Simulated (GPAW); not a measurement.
**Optical response of NaGeN**

Aim: the dielectric function of NaGeN, and the optical constants that follow from it.

Main program and level: GPAW 26.7.0; DFT, PBE, plane-wave PAW (GPAW data sets), scalar-relativistic, RPA, optical limit.

### 1. Set-up

It takes space group P6_3mc (No. 186, hexagonal). Conventional cell: a = 3.105 Å, b = 3.105 Å, c = 10.522 Å, α = 90.00°, β = 90.00°, γ = 120.00°. Nearest to Ge lie 3 N at 2.02 Å. Na has 3 N at 2.49 Å nearest. Nearest to N lie 3 Ge at 2.02 Å and 3 Na at 2.49 Å. Farther neighbours and most contacts between anions are not listed.

Structure file:

```
Ge Na N
1.0
     3.10533    0.00000    0.00000
    -1.55267    2.68930    0.00000
     0.00000    0.00000   10.52186
Ge Na N
2 2 2
Cartesian
  0.0000 0.0000 0.0094
  0.0000 0.0000 5.2703
  0.0000 1.7929 2.6703
  1.5527 0.8964 7.9312
  1.5527 0.8964 0.9465
  0.0000 1.7929 6.2075
```

### 2. Ground state

First the ground state: is it a metal or has it a gap?

This step: DFT, PBE, plane-wave PAW (GPAW data sets), scalar-relativistic, ground state (GPAW 26.7.0).

gs.py reads:

```python
from ase import Atoms
from ase.dft.bandgap import bandgap
from gpaw import GPAW, PW, FermiDirac

atoms = Atoms(['Ge', 'Ge', 'Na', 'Na', 'N', 'N'],
              cell=[[3.10533258, 0.00000000, 0.00000000],
                    [-1.55266629, 2.68929690, 0.00000000],
                    [0.00000000, 0.00000000, 10.52185600]],
              scaled_positions=[[0.00000000, 0.00000000, 0.00089400],
                                [0.00000000, 0.00000000, 0.50089400],
                                [0.33333333, 0.66666667, 0.25378700],
                                [0.66666667, 0.33333333, 0.75378700],
                                [0.66666667, 0.33333333, 0.08995900],
                                [0.33333333, 0.66666667, 0.58995900]],
              pbc=[True, True, True])
atoms.calc = GPAW(mode=PW(450), xc='PBE', kpts={'size': (8, 8, 2), 'gamma': True},
                  occupations=FermiDirac(0.05), maxiter=150, txt='gs.txt')
print('energy (eV)', atoms.get_potential_energy())
print('Fermi level (eV)', atoms.calc.get_fermi_level())
print('valence electrons', atoms.calc.get_number_of_electrons())
print('gap (eV)', bandgap(atoms.calc, output=None)[0])
print('direct gap (eV)', bandgap(atoms.calc, direct=True, output=None)[0])
atoms.calc.write('gs.gpw')
```

Launch:

```bash
$ OMP_NUM_THREADS=1 python gs.py
```

Numbers of over 12 decimals in the logs are rounded to 6 here.

What it wrote:

```text
__  _  _
 | _ |_)|_||  |
 |__||  | ||/\| - 26.7.0

Versions:
  Python: 3.12.14
  ASE:    3.29.0
  Numpy:  2.5.5
  Scipy:  1.18.1
  Libxc:  7.0.0

Input parameters:
  mode=PW(ecut=450.000000),
  kpts=MonkhorstPack(size=(8, 8, 2), gamma=True),
  maxiter=150,
  occupations=Occupations(name='fermi-dirac', width=0.05, fixmagmom=False),
  xc=XC(name='PBE')

Diagonalizing LCAO Hamiltonian
Converting LCAO to pw mode

            Na
         N

       Ge

         Na

            N

       Ge

Atoms  # Å, Bohr magnetons
|   | symbol |         x |        y |        z |    initial magnetic moments |
| 0 |     Ge |  0.000000 | 0.000000 | 0.009407 | ( 0.0000,  0.0000,  0.0000) |
| 1 |     Ge |  0.000000 | 0.000000 | 5.270335 | ( 0.0000,  0.0000,  0.0000) |
| 2 |     Na | -0.000000 | 1.792865 | 2.670310 | ( 0.0000,  0.0000,  0.0000) |
| 3 |     Na |  1.552666 | 0.896432 | 7.931238 | ( 0.0000,  0.0000,  0.0000) |
| 4 |      N |  1.552666 | 0.896432 | 0.946536 | ( 0.0000,  0.0000,  0.0000) |
| 5 |      N | -0.000000 | 1.792865 | 6.207464 | ( 0.0000,  0.0000,  0.0000) |

Unit cell  # Å
| periodic |         x |        y |         z |   lengths |     angles |
|      yes |  3.105333 | 0.000000 |  0.000000 |  3.105333 |  90.000000 |
|      yes | -1.552666 | 2.689297 |  0.000000 |  3.105333 |  90.000000 |
|      yes |  0.000000 | 0.000000 | 10.521856 | 10.521856 | 120.000000 |

Number of symmetries: 6
Symmetry operations  # r_c * U_cc + t_c -> r_c
|   | kind |            matrix            |
| 0 |  σ   |  1, 1, 0,  0,-1, 0,  0, 0, 1 |
| 1 |  E   |  1, 0, 0,  0, 1, 0,  0, 0, 1 |
| 2 |  C3  |  0, 1, 0, -1,-1, 0,  0, 0, 1 |
| 3 |  σ   |  0,-1, 0, -1, 0, 0,  0, 0, 1 |
| 4 |  σ   | -1, 0, 0,  1, 1, 0,  0, 0, 1 |
| 5 |  C3  | -1,-1, 0,  1, 0, 0,  0, 0, 1 |

BZ-sampling:
  Number of BZ points: 128
  Number of IBZ points: 20

  Monkhorst-Pack size: [8, 8, 2]
  Monkhorst-Pack shift: [0.0625, 0.0625, 0.25]

K-points  # in reciprocal-cell coordinates
|     |                                coordinates |     weight |
|   0 | (  0.00000000,   0.00000000,   0.00000000) | 0.00781250 |
|   1 | (  0.00000000,   0.00000000,   0.50000000) | 0.00781250 |
|   2 | (  0.12500000,   0.00000000,   0.00000000) | 0.04687500 |
|   3 | (  0.12500000,   0.00000000,   0.50000000) | 0.04687500 |
|   4 | (  0.25000000,  -0.12500000,   0.00000000) | 0.04687500 |
|   5 | (  0.25000000,  -0.12500000,   0.50000000) | 0.04687500 |
|   6 | (  0.25000000,   0.00000000,   0.00000000) | 0.04687500 |
|   7 | (  0.25000000,   0.00000000,   0.50000000) | 0.04687500 |
|   8 | (  0.37500000,  -0.12500000,   0.00000000) | 0.09375000 |
|   9 | (  0.37500000,  -0.12500000,   0.50000000) | 0.09375000 |
| ... |                                            |            |
|  19 | (  0.50000000,   0.50000000,   0.50000000) | 0.02343750 |

Plane wave coefficients: 1933
Cutoff: 450.000000 eV

Spin-components: 1 (collinear spins)
Bands:           24
Projectors:      30
Spin-degeneracy: 2
Datatype:        complex128

Parallelization:
  kpt:    1
  domain: 1
  band:   1

Density:
  Valence electrons: 32.0
  Components: 1
  Grid points: [16 16 54]
  Charge: 0.0  # |e|

Potential:
  Grid points: [16 16 54]

species:
  Ge:
    name:    Germanium
    id:
    Z:       32.0
    valence: 4
    core:    28
    charge:  0.0  # [|e|]
    compensation charges:
      type: gauss
      rc: 0.32  # [Å]
      lmax: 2
    cutoffs:
      filter: 1.77  # [Å]
      core: 3.42  # [Å]
    projectors
    | kind |    occ | energy [eV] | rcut [Å] |
    |   4s |  2.000 |     -11.726 |    1.005 |
    |   4p |  2.000 |      -3.896 |    1.005 |
    |    s |        |      15.485 |    1.005 |
    |    p |        |      23.315 |    1.005 |
    |    d |        |       0.000 |    1.005 |

    Using partial waves for Ge as LCAO basis

  Na:
    name:    Sodium
    id:
    Z:       11.0
    valence: 7
    core:    4
    charge:  0.0  # [|e|]
    compensation charges:
      type: gauss
      rc: 0.37  # [Å]
      lmax: 2
    cutoffs:
      filter: 2.17  # [Å]
      core: 2.59  # [Å]
    projectors
    | kind |    occ | energy [eV] | rcut [Å] |
    |   3s |  1.000 |      -2.744 |    1.201 |
    |   2p |  6.000 |     -28.672 |    1.217 |
    |   3p |  0.000 |      -0.743 |    1.217 |
    |    s |        |      24.468 |    1.201 |
    |    d |        |       0.000 |    1.238 |

    Using partial waves for Na as LCAO basis

  N:
    name:    Nitrogen
    id:
    Z:       7.0
    valence: 5
    core:    2
    charge:  0.0  # [|e|]
    compensation charges:
      type: gauss
      rc: 0.18  # [Å]
      lmax: 2
    cutoffs:
      filter: 1.11  # [Å]
      core: 0.96  # [Å]
    projectors
    | kind |    occ | energy [eV] | rcut [Å] |
    |   2s |  2.000 |     -18.583 |    0.603 |
    |   2p |  3.000 |      -7.089 |    0.529 |
    |    s |        |       8.629 |    0.603 |
    |    p |        |      20.123 |    0.529 |
    |    d |        |       0.000 |    0.577 |

    Using partial waves for N as LCAO basis

Reference energy: -125995.939709  # eV

eigensolver:
  PPCG
  Converge bands: occupied
  niter=2

density mixing:
  MSR1-Mixer
  Pratt-step length: 0.05
  Maximum mixing coefficient: 0.75
  Old densities: 10
  SVD Regularization: 0.005
  Good broyden scale: 1.0
  Trust region scale: 1.0
  Backstep threshold: 4.0
  History deletion threshold: 6.0
  Fourier metric: weight=20.0, sigma=0.015

occupation numbers:
  Fermi-Dirac:
    width: 0.0500  # eV

poisson solver:
  ecut: 3600.000000  # eV

xc functional:
  name: PBE with 2 nearest neighbor stencil

convergence criteria:
- Maximum [total energy] change in last 3 cyles: 0.0005 eV / valence electron
- Maximum integral of absolute [dens]ity change: 0.0001 electrons / valence electron
- Maximum integral of absolute [eigenst]ate change: 4e-08 eV^2 / valence electron
maximum number of iterations: 150

SCF iterations
|iter     |      energy | eigst |  dens |
|iter:   1||  -29.919602 | -0.32 |       |
|iter:   2||  -29.089652 | -1.93 | -0.86 |
|iter:   3||  -27.337759 | -0.91 | -0.92 |
|iter:   4||  -27.291656 | -2.87 | -1.40 |
|iter:   5||  -27.276600 | -3.04 | -1.64 |
|iter:   6||  -27.276702c| -4.67 | -2.59 |
|iter:   7||  -27.276777c| -5.49 | -3.00 |
|iter:   8||  -27.276785c| -6.77 | -3.57 |
|iter:   9||  -27.276785c| -7.62c| -4.16c|

Converged in 9 steps
SCF loop duration: 10.979 s (1.220 s/step)
Energy contributions relative to reference atoms: (reference = -125995.939709)

Energy contributions:
  Kinetic:          29.412084
  Coulomb:         -23.407920
  Zero:             -0.196497
  External:          0.000000
  Xc:              -33.084452
  Entropy:          -0.000000
  Spinorbit:         0.000000
  ----------------------------
  Free energy:     -27.276785
  Extrapolated:    -27.276785

dipole moment: (-10.112876, -17.516016, -34.876839)  # |e|*Ang

Fermi level: 5.595
Eigenvalues  # (at kpt = [0.000, 0.000, 0.000])
| band index |      eig [eV] | occ [0-2] |
|          0 |       -18.477 |     2.000 |
|        ... |               |           |
|          8 |        -2.293 |     2.000 |
|          9 |        -1.738 |     2.000 |
|         10 |         2.606 |     2.000 |
|         11 |         3.654 |     2.000 |
|         12 |         3.654 |     2.000 |
|         13 |         3.667 |     2.000 |
|         14 |         3.667 |     2.000 |
|         15 |         4.560 |     2.000 |
|         16 |         6.223 |     0.000 |
|         17 |         7.703 |     0.000 |
|         18 |        10.387 |     0.000 |
|         19 |        10.447 |     0.000 |
|         20 |        12.680 |     0.000 |
|         21 |        12.680 |     0.000 |
|         22 |        12.689 |     0.000 |
|         23 |        12.689 |     0.000 |

Gap: 1.394 eV
Transition (v -> c):
  (s=0, k=4, n=15, [0.25, -0.12, 0.00]) -> (s=0, k=0, n=16, [0.00, 0.00, 0.00])
Direct/indirect transitions are different
Direct gap: 1.664 eV
Transition at: (s=0, k=0, n=15, [0.00, 0.00, 0.00])

--- standard output ---
energy (eV) -27.276785
Fermi level (eV) 5.595434
valence electrons 32.0
gap (eV) 1.393716
direct gap (eV) 1.663967
```

The job ended after 13 s (1 thread of Arm Neoverse V2, shared host; peak memory 0.17 GiB).

Numbers from this step:

| Quantity | Value |
| --- | --- |
| energy | -27.28 eV |
| Fermi energy | 5.595 eV |
| gap on the k-mesh | 1.394 eV |
| direct gap on the mesh | 1.664 eV |
| electrons | 32 |

There is a gap, 1.39 eV on this mesh (points off the mesh can give less), so no carriers' term is needed.

### 3. Bands for the response

At the fixed density, many empty bands are solved on the mesh of the response, since the spectrum sums over them.

This step: DFT, PBE, plane-wave PAW (GPAW data sets), scalar-relativistic, bands at fixed density (GPAW 26.7.0).

nscf.py reads:

```python
from ase.dft.bandgap import bandgap
from gpaw import GPAW, FermiDirac

calc = GPAW('gs.gpw').fixed_density(kpts={'size': (12, 12, 6), 'gamma': True}, nbands=52, convergence={'bands': 46},
                                    occupations=FermiDirac(0.001), txt='nscf.txt')
print('gap (eV)', bandgap(calc, output=None)[0])
print('direct gap (eV)', bandgap(calc, direct=True, output=None)[0])
print('top band over the Fermi level (eV)', min(calc.get_eigenvalues(kpt=k)[45] for k in range(len(calc.get_ibz_k_points()))) - calc.get_fermi_level())
calc.write('full.gpw', mode='all')
```

Launch:

```bash
$ OMP_NUM_THREADS=1 python nscf.py
```

What it wrote:

```text
Diagonalizing LCAO Hamiltonian
Converting LCAO to pw mode
convergence criteria:
- Maximum integral of absolute [eigenst]ate change: 4e-08 eV^2 / valence electron
maximum number of iterations: 150

SCF iterations
|iter     |      energy | eigst |  dens |
|iter:   1||             | +3.11 |       |
|iter:   2||             | +1.86 |       |
|iter:   3||             | +0.83 |       |
|iter:   4||             | -0.41 |       |
|iter:   5||             | -1.43 |       |
|iter:   6||             | -2.48 |       |
|iter:   7||             | -3.31 |       |
|iter:   8||             | -4.36 |       |
|iter:   9||             | -5.21 |       |
|iter:  10||             | -6.28 |       |
|iter:  11||             | -7.04 |       |
|iter:  12||             | -7.47c|       |
SCF steps: 12
  __  _  _
 | _ |_)|_||  |
 |__||  | ||/\| - 26.7.0

Versions:
  Python: 3.12.14
  ASE:    3.29.0
  Numpy:  2.5.5
  Scipy:  1.18.1
  Libxc:  7.0.0

Input parameters:
  mode=PW(ecut=450.000000),
  convergence={'bands': 46},
  gpts=array([16, 16, 54]),
  kpts=MonkhorstPack(size=(12, 12, 6), gamma=True),
  maxiter=150,
  nbands=52,
  occupations=Occupations(name='fermi-dirac', width=0.001, fixmagmom=False),
  parallel={},
  xc=XC(name='PBE')

--- standard output ---
gap (eV) 1.383241
direct gap (eV) 1.663967
top band over the Fermi level (eV) 19.494063
```

It took 2.4 min on 1 thread; peak memory 0.37 GiB.

Numbers from this step:

```
gap on the k-mesh : 1.383 eV
```

(Continued in part 2 of 2.)

[Machine, clock and banner lines and Python warnings are left out of the logs.]

[Logs are printed without paths, hosts, clocks, repeated set-up lines and the standing remarks that a program may print on its own settings, such as how far it seeks lower states.]

[Hosts, paths, dates, database ids (printed as entryN), source tags and the programs' standing remarks are cut or masked in the printed files.]
